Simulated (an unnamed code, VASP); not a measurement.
# TePd in two plane-wave programs

One calculation is typed for both programs; each brings its own data sets and cutoff. How far apart do they land?

Program: the unnamed code. Level of theory: plane waves, with VASP 6.6.1 beside it; relaxation of cell and atoms at PBEsol. Results are calculated unless marked as measured.

## (1) The structure

It takes space group P6_3/mmc (No. 194, hexagonal). The conventional cell has a = 4.152 Å, b = 4.152 Å, c = 5.672 Å, α = 90.00°, β = 90.00°, γ = 120.00°. Te has 6 Pd at 2.79 Å nearest. Pd has 6 Te at 2.79 Å and 2 Pd at 2.84 Å nearest. Farther neighbours and most contacts between anions are not listed.

## (2) VASP: relaxation of cell and atoms, PBEsol

The relaxed volume is the usual yardstick between codes: its relative difference is about their pressure difference at one cell divided by the bulk modulus.

Lines of VASP's logs that name or quote its potential files are left out.

The input, INCAR:

```
SYSTEM = TePd
PREC = Accurate
ENCUT = 400
EDIFF = 1E-06
NELM = 100
ISMEAR = 0
SIGMA = 0.05
LREAL = .FALSE.
ALGO = Normal
GGA = PS
NBANDS = 22
LASPH = .TRUE.
LORBIT = 11
LWAVE = .FALSE.
LCHARG = .FALSE.
KPAR = 4
IBRION = 2
NSW = 60
ISIF = 3
EDIFFG = -0.01
```

The input, POSCAR:

```
TePd
1.0
    4.1521000000      0.0000000000      0.0000000000
   -2.0760500000      3.5958240791      0.0000000000
    0.0000000000      0.0000000000      5.6719000000
Te Pd
2 2
Direct
    0.3333333333      0.6666666667      0.2500000000
    0.6666666667      0.3333333333      0.7500000000
    0.0000000000      0.0000000000      0.0000000000
    0.0000000000      0.0000000000      0.5000000000
```

The input, KPOINTS:

```
Automatic mesh
0
Gamma
7 7 5
0 0 0
```

PAW data sets: Te and Pd (PBE family, release 64).

Run with:

```console
mpirun -np 4 vasp_std
```

Numbers of over 12 decimals in the logs are rounded to 6 here.

The program printed:

```text
[banner, memory and clock lines left out]
running    4 mpi-ranks, on    1 nodes
 distrk:  each k-point on    1 cores,    4 groups
 distr:  one band on    1 cores,    1 groups

 POSCAR found type information on POSCAR TePd
 POSCAR found :  2 types and       4 ions
|                                                                             |
|               ----> ADVICE to this user running VASP <----                  |
|                                                                             |
|     You enforced a specific xc type in the INCAR file but a different       |
|     [... a line on the potential file left out ...]
|     I HOPE YOU KNOW WHAT YOU ARE DOING!                                     |
|                                                                             |

 LDA part: xc-table for (Slater+PW92), standard interpolation
 POSCAR, INCAR and KPOINTS ok, starting setup
 FFT: planning ... GRIDC
 FFT: planning ... GRID_SOFT
 FFT: planning ... GRID
 WAVECAR not read
 entering main loop
       N       E                     dE             d eps       ncg     rms          rms(c)
DAV:   1     0.147630068231E+03    0.14763E+03   -0.11908E+04  1056   0.103E+03
DAV:   2    -0.146372698166E+02   -0.16227E+03   -0.15181E+03  1224   0.231E+02
DAV:   3    -0.207305201290E+02   -0.60933E+01   -0.59876E+01  1270   0.455E+01
DAV:   4    -0.208134100647E+02   -0.82890E-01   -0.82865E-01  1298   0.574E+00
DAV:   5    -0.208148860554E+02   -0.14760E-02   -0.14759E-02  1278   0.719E-01    0.160E+01
DAV:   6    -0.205888047216E+02    0.22608E+00   -0.74988E-01  1170   0.815E+00    0.943E+00
DAV:   7    -0.205469956547E+02    0.41809E-01   -0.28804E-01  1140   0.535E+00    0.272E+00
DAV:   8    -0.205081729656E+02    0.38823E-01   -0.14940E-01  1158   0.385E+00    0.106E+00
DAV:   9    -0.205084817710E+02   -0.30881E-03   -0.51915E-03  1200   0.414E-01    0.798E-01
DAV:  10    -0.205080113488E+02    0.47042E-03   -0.43663E-03  1152   0.517E-01    0.282E-01
DAV:  11    -0.205077295357E+02    0.28181E-03   -0.35487E-04  1236   0.197E-01    0.206E-01
DAV:  12    -0.205076890424E+02    0.40493E-04   -0.10699E-04  1194   0.693E-02    0.810E-02
DAV:  13    -0.205076786753E+02    0.10367E-04   -0.13177E-05  1242   0.296E-02    0.257E-02
DAV:  14    -0.205076758730E+02    0.28024E-05   -0.47078E-06  1150   0.190E-02    0.734E-03
DAV:  15    -0.205076754914E+02    0.38154E-06   -0.12461E-06   678   0.959E-03
   1 F= -.20507675E+02 E0= -.20506407E+02  d E =-.205077E+02
[...]
2 F= -.20507954E+02 E0= -.20506682E+02  d E =-.278395E-03
[...]
3 F= -.20510166E+02 E0= -.20508897E+02  d E =-.249058E-02
[...]
4 F= -.20510856E+02 E0= -.20509587E+02  d E =-.690403E-03
 trial-energy change:   -0.000690  1 .order   -0.000701   -0.000974   -0.000427
 step:   1.8192(harm=  1.6106)  dis= 0.00000  next Energy=   -20.511062 (dE=-0.896E-03)
 bond charge predicted
       N       E                     dE             d eps       ncg     rms          rms(c)
DAV:   1    -0.205127381444E+02   -0.18815E-02   -0.94610E-02  1116   0.203E+00    0.231E-01
DAV:   2    -0.205114204800E+02    0.13177E-02   -0.24793E-03  1124   0.495E-01    0.124E-01
DAV:   3    -0.205110835920E+02    0.33689E-03   -0.55764E-04  1212   0.222E-01    0.651E-02
DAV:   4    -0.205109804980E+02    0.10309E-03   -0.17511E-04  1166   0.101E-01    0.210E-02
DAV:   5    -0.205109805225E+02   -0.24495E-07   -0.14553E-05  1232   0.256E-02    0.140E-02
DAV:   6    -0.205109803915E+02    0.13100E-06   -0.98199E-07   648   0.743E-03
   5 F= -.20510980E+02 E0= -.20509712E+02  d E =-.814318E-03
 curvature:  -0.83 expect dE=-0.194E-04 dE for cont linesearch -0.190E-04
 trial: gam= 0.00000 g(F)=  0.804E-47 g(S)=  0.233E-04 ort =-0.167E-03 (trialstep = 0.109E+01)
 search vector abs. value=  0.233E-04
 reached required accuracy - stopping structural energy minimisation
```

OUTCAR, selected parts (step 2):

```text
ion  position               nearest neighbor table
   1  0.333  0.667  0.250-   3 2.79   4 2.79   3 2.79   4 2.79   3 2.79   4 2.79
   2  0.667  0.333  0.750-   3 2.79   4 2.79   3 2.79   4 2.79   3 2.79   4 2.79
   3  0.000  0.000  0.000-   1 2.79   2 2.79   2 2.79   1 2.79   2 2.79   1 2.79   4 2.84   4 2.84

  LATTYP: Found a hexagonal cell.
 ALAT       =     4.1521000000
 C/A-ratio  =     1.3660316466

 Subroutine GETGRP returns: Found 24 space group operations
 (whereof 12 operations were pure point group operations)

The static configuration has the point symmetry D_3d.
 The point group associated with its full space group is D_6h.

 Found     24 irreducible k-points:

   k-points           NKPTS =     24   k-points in BZ     NKDIM =     24   number of bands    NBANDS=     22

   dimension x,y,z NGX =    28 NGY =   28 NGZ =   40
   dimension x,y,z NGXF=    56 NGYF=   56 NGZF=   80

   ENCUT  =  400.0 eV  29.40 Ry    5.42 a.u.   6.77  6.77  9.25*2*pi/ulx,y,z

   NELECT =      32.0000    total number of electrons

 k-points in reciprocal lattice and weights: Automatic mesh
   0.00000000  0.00000000  0.00000000       0.004
   0.14285714  0.00000000  0.00000000       0.024
   0.28571429  0.00000000  0.00000000       0.024
   0.42857143 -0.00000000  0.00000000       0.024
   0.14285714  0.14285714  0.00000000       0.024
   0.28571429  0.14285714  0.00000000       0.049
   0.42857143  0.14285714  0.00000000       0.024
   0.28571429  0.28571429  0.00000000       0.024
   0.00000000  0.00000000  0.20000000       0.008
[...]
0.42857143  0.14285714  0.40000000       0.049
   0.28571429  0.28571429  0.40000000       0.049

 average (electrostatic) potential at core
       1 -85.8191       2 -85.8191       3 -71.5100       4 -71.5100

 E-fermi :   9.2612

 k-point     1 :       0.0000    0.0000    0.0000
  band No.  band energies     occupation
    ...
     11       7.0259      2.00000
     12       7.0259      2.00000
     13       8.0559      2.00000
     14       8.0559      2.00000
     15       8.9844      2.00000
     16       9.7359      0.00000
     17      10.9680      0.00000
     18      10.9680      0.00000
     19      11.4058      0.00000
     20      12.5072      0.00000
    ...

 k-point     2 :       0.1429    0.0000    0.0000
  band No.  band energies     occupation
    ...
     11       6.9904      2.00000
     12       7.0264      2.00000
     13       7.1987      2.00000
     14       7.8475      2.00000
     15       8.8495      2.00000
     16       9.8639      0.00000
     17       9.9959      0.00000
     18      10.8912      0.00000
     19      12.5116      0.00000
     20      13.6337      0.00000
    ...

 k-point     3 :       0.2857    0.0000    0.0000
  band No.  band energies     occupation
    ...
     12       6.9326      2.00000
     13       7.0305      2.00000
     14       7.1636      2.00000
     15       8.2901      2.00000
     16       8.6219      2.00000
     17      10.1939      0.00000
     18      11.1042      0.00000
     19      12.7697      0.00000
     20      14.2532      0.00000
     21      14.2975      0.00000
    ...

  Total       -0.0164346     -0.0164346      0.0373113     -0.0000000      0.0000000      0.0000000
  in kB       -0.3133803     -0.3133803      0.7114624     -0.0000000      0.0000000      0.0000000
  external PRESSURE =       0.0282339 kB  Pullay stress =       0.0000000 kB

  energy-cutoff  :      400.00
  volume of cell :       84.02
      direct lattice vectors                 reciprocal lattice vectors
     4.156838754 -0.000000000  0.000000000     0.240567426  0.138891668 -0.000000000
    -2.078419377  3.599927961  0.000000000     0.000000000  0.277783336 -0.000000000
     0.000000000  0.000000000  5.614897682    -0.000000000 -0.000000000  0.178097635

 POSITION                                       TOTAL-FORCE (eV/Angst)
 -----------------------------------------------------------------------------------
     -0.00000      2.39995      1.40372        -0.000000      0.000000      0.000000
      2.07842      1.19998      4.21117         0.000000     -0.000000      0.000000
      0.00000      0.00000      0.00000        -0.000000      0.000000      0.000000
      0.00000      0.00000      2.80745        -0.000000     -0.000000      0.000000
 -----------------------------------------------------------------------------------
    total drift:                               -0.000000      0.000000     -0.000000

  FREE ENERGIE OF THE ION-ELECTRON SYSTEM (eV)
  ---------------------------------------------------
  free  energy   TOTEN  =       -20.5109803915 eV

  energy  without entropy=      -20.5084432963  energy(sigma->0) =      -20.50971184

 reached required accuracy - stopping structural energy minimisation

 total charge
# of ion       s       p       d       tot
------------------------------------------
    1        1.403   1.824   0.079   3.306
    2        1.403   1.824   0.079   3.306
    3        0.427   0.474   8.614   9.516
    4        0.427   0.474   8.614   9.516
--------------------------------------------------
tot          3.661   4.596  17.387  25.644

[... 3 further parts left out ...]
```

## (3) the unnamed code: relaxation of cell and atoms, PBEsol

The unnamed code runs on its default PAW (the set named soft_2) files.

The same cell, functional, mesh and smearing now go to the unnamed code, which takes its cutoff from its data sets.

The input, input.yaml:

```yaml
crystal:
  lattice:
    - [4.1521, 0.0, 0.0]
    - [-2.07605, 3.5958240791, 0.0]
    - [0.0, 0.0, 5.6719]
  atoms:
    - { symbol: Te, position: [0.3333333333, 0.6666666667, 0.25] }
    - { symbol: Te, position: [0.6666666667, 0.3333333333, 0.75] }
    - { symbol: Pd, position: [0.0, 0.0, 0.0] }
    - { symbol: Pd, position: [0.0, 0.0, 0.5] }
hamiltonian:
  xc: pbesol
  pseudopotentials: { kind: paw }
kpoints:
  mp_grid: { grid: [7, 7, 5] }
scf:
  occupations: { method: gaussian, width: 0.05 }
relax:
  f_tol: 0.01
  max_steps: 60
  cell: { stress_tol: 0.05 }
output:
  forces: true
  stress: true
```

Run with:

```console
dft run input.yaml --threads 4 --pin off --max-ram 9216MiB --backend cpu --events-out ev --progress --plain --runs-dir out
```

The program printed:

```text
Engine: dft, aarch64-unknown-linux-gnu
Pseudopotentials: kind: paw
Pseudopotential: Te, paw, valence charge 16, recommended cutoff 420 eV (normal), Te.paw
Pseudopotential: Pd, paw, valence charge 18, recommended cutoff 420 eV (normal), Pd.paw
Functional definition: PBEsol
  exchange = pbesol_x
  correlation = pbesol_c
Crystal: 4 atoms, lattice volume = 84.683 Å³
Basis set: ecut = 420 eV, 1645 PW (Γ), exchange–correlation on 60×60×80 points (8 copies of the dense FFT grid, shifted against one another)
Bands: 41, of which v1, the nominal top of the filled ones, is band 34 counted from 1 (33 counted from 0)
Symmetry: 24 space group operations
Space group: P63/mmc (ITA 194), of the structure as read, at distance tolerance 4.4e-5 Å
k-points: 24 of 245
Non-local potential: Te, projectors of the file, l = 0: 2, l = 1: 2, l = 2: 2, l = 3: 2
Non-local potential: Pd, projectors of the file, l = 0: 2, l = 1: 2, l = 2: 2, l = 3: 1
PAW form: soft (Blöchl's): semilocal exchange-correlation on the pseudo side does not see the compensation charge
PAW frozen core: Te, regenerated for the run's functional, and the local potential with it (the file was generated under x = pbe(κ = 0.804, μ = 0.219515), c = pbe(β = 0.066725))
PAW frozen core: Pd, regenerated for the run's functional, and the local potential with it (the file was generated under x = pbe(κ = 0.804, μ = 0.219515), c = pbe(β = 0.066725))
PAW one-centre angular grid: Te, 590 points (default); XC on 64 Gauss nodes
PAW one-centre angular grid: Pd, 590 points (default); XC on 64 Gauss nodes
Initial density: superposition of atomic densities (neutral atoms: chi_scale 0, normalization atom), corrected by the library's trained network
Initial wavefunctions: pseudopotential atomic-orbital guess
Functional: x = pbesol(κ = 0.804, μ = 0.123457), c = pbesol(β = 0.046)
SCF iter   1: F=—  HF=-27617.853307 eV  |F-HF|=—  |Δ(HF+E_count)|=         —  Δρ=9.01e-3  dr2=8.10e-2  ethr=1.77e-3  ⟨swp⟩=6.6  Hψ=3964  notcnv=0  defer=8
preconditioner: auto → LDOS  [insulator: Δε(μ)=0.174 eV  Ē_g=8.641 eV  σ=0.050 eV  W_gap=0.87  n_scr=22 (ndim 8)  ℏωp=22.8 eV  f_vac=0.021  D(μ)=2.01/eV (n_scr^D=20)  ε∞_Penn≈8.0  β→1.0]
SCF iter   2: F=—  HF=-27617.845744 eV  |F-HF|=—  |Δ(HF+E_count)|=   7.56e-3  Δρ=6.67e-3  dr2=2.99e-2  ethr=1.19e-4  ⟨swp⟩=2.1  Hψ=2058  notcnv=0  defer=49
SCF iter   3: F=—  HF=-27617.837059 eV  |F-HF|=—  |Δ(HF+E_count)|=   8.68e-3  Δρ=9.02e-4  dr2=7.66e-4  ethr=4.40e-5  ⟨swp⟩=2.0  Hψ=1821  notcnv=0  defer=49
SCF iter   4: F=—  HF=-27617.836918 eV  |F-HF|=—  |Δ(HF+E_count)|=   1.41e-4  Δρ=8.18e-5  dr2=4.56e-6  ethr=1.13e-6  ⟨swp⟩=2.0  Hψ=1217  notcnv=0  defer=49
SCF iter   5: F=—  HF=-27617.836922 eV  |F-HF|=—  |Δ(HF+E_count)|=   3.81e-6  Δρ=1.45e-5  dr2=1.19e-7  ethr=6.71e-9  ⟨swp⟩=2.5  Hψ=1828  notcnv=0  defer=49
SCF iter   6: F=-27617.836922 eV  HF=-27617.836922 eV  |F-HF|=1.01e-9  |Δ(HF+E_count)|=   3.36e-9  Δρ=2.11e-6  dr2=3.54e-9  ethr=1.47e-10  ⟨swp⟩=4.2  Hψ=3107  notcnv=0
SCF 1 converged in 6 iterations: F = -27617.836922 eV  dr2 = 3.54e-9
  greatest PAW one-centre occupation: 0.999 electrons in one spin orbital (limit 2), on the Pd atom at site 3 (counted from 0), in its partial waves of l = 0
relax step   1: F+E_penalty+E_count = -27617.83692163 eV  Δ(F+E_penalty+E_count) = +0.000e0 eV  max|allowed force component| = 3.903e-18 eV/Å  Δτ_max = 0.0000 Å  P = -0.697 GPa  Ω = 84.683 Å³  (6 SCF iters, dr2 threshold 1.00e-7 eV, accepted)
[...]
relax step   2: F+E_penalty+E_count = -27617.83680051 eV  Δ(F+E_penalty+E_count) = +1.211e-4 eV  max|allowed force component| = 2.313e-18 eV/Å  Δτ_max = 0.0000 Å  P = +1.180 GPa  Ω = 83.324 Å³  energy of the carried Pulay correction = +3.678e-4 eV  (5 SCF iters, dr2 threshold 4.00e-7 eV, rejected (line search))
[...]
relax step   3: F+E_penalty+E_count = -27617.83948124 eV  Δ(F+E_penalty+E_count) = -2.560e-3 eV  max|allowed force component| = 4.048e-18 eV/Å  Δτ_max = 0.0000 Å  P = -0.057 GPa  Ω = 84.199 Å³  energy of the carried Pulay correction = +1.281e-4 eV  (7 SCF iters, accepted)
[...]
relax step   4: F+E_penalty+E_count = -27617.83964565 eV  Δ(F+E_penalty+E_count) = -1.644e-4 eV  max|allowed force component| = 4.626e-18 eV/Å  Δτ_max = 0.0000 Å  P = +0.021 GPa  Ω = 84.139 Å³  energy of the carried Pulay correction = +1.422e-4 eV  (4 SCF iters, dr2 threshold 1.35e-7 eV, accepted)
[...]
relax step   5: F+E_penalty+E_count = -27617.83949955 eV  Δ(F+E_penalty+E_count) = +1.461e-4 eV  max|allowed force component| = 5.927e-18 eV/Å  Δτ_max = 0.0000 Å  P = +0.022 GPa  Ω = 84.139 Å³  stress off target by 2.46e-2 GPa  SCF on the basis re-selected at this cell (its energy is not comparable with the rows above)  (4 SCF iters)
basis re-selected at this cell: Δ(F+E_penalty+E_count) = +1.461e-4 eV, ΔP = +0.001 GPa vs the last step (what re-selecting the basis moved, of the pressure what is left beyond the Pulay correction that the steps carried, after the strain that the cell walked since its last selection, with what the two solves' SCF thresholds leave and, on support functions, any second-order correction that the steps lacked; it is no m [...]
SCF converged after 4 iterations
Free energy (F): -27617.839500 eV
Harris-Foulkes:  -27617.839500 eV  (|F-HF|=7.28e-12)
Internal energy: -27617.836968 eV  (E = F + TS)
E sigma→0 (E₀):  -27617.838234 eV
Entropy (-TS):   -0.002532 eV (-0.633 meV/atom)
Fermi energy:    15.020142 eV
--- Per-component energies (eV) ---
  E_band       = -819.622756
  E_kinetic    = 1393.912197
  E_local      = -6510.384342  (includes V_loc(G=0)·N_el)
  E_nonlocal   = -175.458321
  E_hartree    = 3264.227882
  E_xc         = -583.965332
  E_vxc        = -633.209935  (∫ρ·V_xc dr)
  E_paw        = -16541.351730  (= ΣΔE_a)
  E_vpaw       = -1422.937975  (= ΣTr[D̂ρ^β])
  E_aug_tail   = 0.000050  (compensation charges beyond the density's cutoff)
  E_ewald      = -8466.172050
  E_core_change = 1.354679  (= ΣΔE_core)
  E_smearing   = -0.002532  (= −TS)
  E_closure    = 0.000000  (closes the sum)
  Σ components = -27617.839500   (vs F -27617.839500, Δ=0.00e0)
--- Forces (eV/Å), atoms counted from 1 ---
  atom   1  Te    -0.00000000     0.00000000    -0.00000000
  atom   2  Te     0.00000000    -0.00000000     0.00000000
  atom   3  Pd    -0.00000000    -0.00000000    -0.00000000
  atom   4  Pd     0.00000000    -0.00000000     0.00000000
  max |Σ_I F_I| component: 5.78e-19 eV/Å
--- Stress (GPa, compression-positive) ---
        0.024569      -0.000000      -0.000000
        0.000000       0.024569      -0.000000
       -0.000000      -0.000000       0.017607
  P = ⅓ Tr σ = 0.0222 GPa (0.222 kbar)
--- Relaxed structure (4 steps of the walk, 3 accepted, 1 SCFs on fresh bases) ---
  F+E_penalty+E_count = -27617.83949955 eV   max|allowed force component| = 5.927e-18 eV/Å   (the final SCF, on the basis selected at the relaxed cell)
  cell:  # Å, volume = 84.1393 Å³
    - [4.156802, 0, 0]
    - [-2.078401, 3.599896, 0]
    - [0, 0, 5.622762]
  atoms:
    - { symbol: Te, position: [0.333333, 0.666667, 0.250000] }
    - { symbol: Te, position: [0.666667, 0.333333, 0.75] }
    - { symbol: Pd, position: [0, 0, 0] }
    - { symbol: Pd, position: [0, 0, 0.500000] }
```

Elapsed: 6.3 s, on 4 threads of Arm Neoverse V2, shared host; peak memory 0.43 GiB; 20 s of CPU time.

## (4) Differences

Known differences besides the PAW data sets themselves: both relaxations stop at a tolerance, which leaves soft axes loose, and VASP keeps its plane-wave basis; the data sets hold 68 valence electrons in the unnamed code (default PAW (the set named soft_2) files) and 32 in VASP; the cutoff is 420 eV in the unnamed code and 400 eV in VASP; the unnamed code makes its cores anew for this functional, VASP keeps those of its PBE data sets; the unnamed code adds a Pulay correction to the stress that steers its cell, VASP none. Total energies have different zeros and are not compared.

Both answers:

| quantity | unnamed code | VASP | difference |
| --- | --- | --- | --- |
| volume (Å³) | 84.14 | 84.02 | +0.14 % |
| edge a after relaxation, in the typed setting (Å) | 4.157 | 4.157 | +0.00 % |
| edge c after relaxation, in the typed setting (Å) | 5.623 | 5.615 | +0.14 % |

The walks stopped with 0.02 GPa left in the unnamed code and 0.00 GPa in VASP; each walk ends within a tolerance, so the volume difference is uncertain by about these residues over the bulk modulus, most in soft cells.

## (5) Outcome

- difference in edge c after relaxation, in the typed setting (relaxation of cell and atoms, PBEsol): 0.14 %

**Reading.** The difference in edge c after relaxation, in the typed setting is 0.14 % (relaxation of cell and atoms, PBEsol), within the 1.2 % picked in this series as the mark of a large difference, as far as the stopping tolerances let one tell. Differences of this kind measure data sets and numerical settings, not the functional's error against experiment.

[Lines on the potential files, build, host, timing and source positions are cut from VASP's logs without a mark.]

[Logs are printed without paths, hosts, clocks, repeated set-up lines and the standing remarks that a program may print on its own settings, such as how far it seeks lower states.]

[Hosts, paths, dates, database ids (printed as entryN), source tags and the programs' standing remarks are cut or masked in the printed files.]
